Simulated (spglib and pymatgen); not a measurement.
```cif
data_Hg38Rb10
_chemical_formula_sum 'Rb10 Hg38'
_space_group_name_H-M_alt 'I4/m'
_space_group_IT_number 87
_space_group_name_Hall '-I 4'
_cell_length_a 11.84479
_cell_length_b 11.84479
_cell_length_c 10.88833
_cell_angle_alpha 90.000
_cell_angle_beta 90.000
_cell_angle_gamma 90.000
loop_
_atom_site_label
_atom_site_type_symbol
_atom_site_symmetry_multiplicity
_atom_site_Wyckoff_symbol
_atom_site_fract_x
_atom_site_fract_y
_atom_site_fract_z
_atom_site_occupancy
Rb1 Rb 2 b 0.00000 0.00000 0.50000 1
Rb2 Rb 8 h 0.32220 0.11699 0.00000 1
Hg1 Hg 16 i 0.20275 0.38628 0.13710 1
Hg2 Hg 4 d 0.00000 0.50000 0.25000 1
Hg3 Hg 16 i 0.08007 0.17180 0.21933 1
Hg4 Hg 2 a 0.00000 0.00000 0.00000 1
```

**Question.** State what symmetry allows for the dielectric, piezoelectric and elastic tensors.

**Answer.** 
| Property | Result |
|---|---|
| Point group | 4/m |
| Centre of inversion | yes |
| Chiral (Sohncke) group | no |
| Spontaneous polarisation | forbidden |
| Dielectric tensor | 2 independent; non-zero ε11, ε22, ε33 |
| Piezoelectric tensor | all zero |
| Elastic tensor | 7 independent; non-zero C11, C12, C13, C16, C22, C23, C26, C33, C44, C55, C66 |

(Cartesian frame: a along x, b in the xy plane; Voigt indices.)

Coordinates from mp-31472 of the Materials Project (computed, not measured). Analysis: spglib and pymatgen, 0.01 Å.
